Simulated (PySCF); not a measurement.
Gas-phase reaction: 2 CClF₃ + CCl₂ = 2 CF₃ + CCl₄

Energies from PySCF, thermal terms from the rigid-rotor harmonic-oscillator model, ideal gas at 1 bar. The comparison is the NASA 1993 polynomial table, which mixes measured and estimated data. † marks an energy on the PBE0/def2-TZVP geometry and frequencies; other levels use their own. CCSD(T) freezes the core. 6-31G* has spherical d functions here. Open shells (unrestricted): CF₃ (multiplicity 2); the rest are closed-shell singlets. B3LYP is the form with VWN-RPA correlation. CCSD(T) isn't extrapolated to the basis-set limit; its ΔH°(298 K) is 158.2 kJ in def2-SVP and 164.8 kJ in def2-TZVPP. The harmonic model lacks anharmonicity and excited electronic states, which grow with temperature; levels with a mode under 35 cm⁻¹ are left out. The table's entry may be an old estimate for CClF₃, CCl₂, CF₃ (not checked at source). Warning, large T1 diagnostic: CCl₂ (CCSD(T)/def2-SVP†, CCSD(T)/def2-TZVPP†).

log10 K (1 bar standard state):

```tsv
T (K)	table	B3LYP/def2-TZVP†	CCSD(T)/def2-SVP†	CCSD(T)/def2-TZVPP†	HF/6-31G*	M06-2X/def2-TZVP†
500	-14.5	-15.8	-16.4	-17.0	-8.4	-15.9
1200	-5.9	-6.5	-6.7	-7.0	-3.4	-6.5
1600	-4.4	-4.8	-5.0	-5.2	-2.5	-4.8
2000	-3.5	-3.8	-3.9	-4.1	-2.0	-3.8
2500	-2.8	-3.0	-3.1	-3.3	-1.5	-3.0
```
Ten kJ in ΔG° is worth 1.04 decades in K at 500 K and 0.21 at 2500 K.
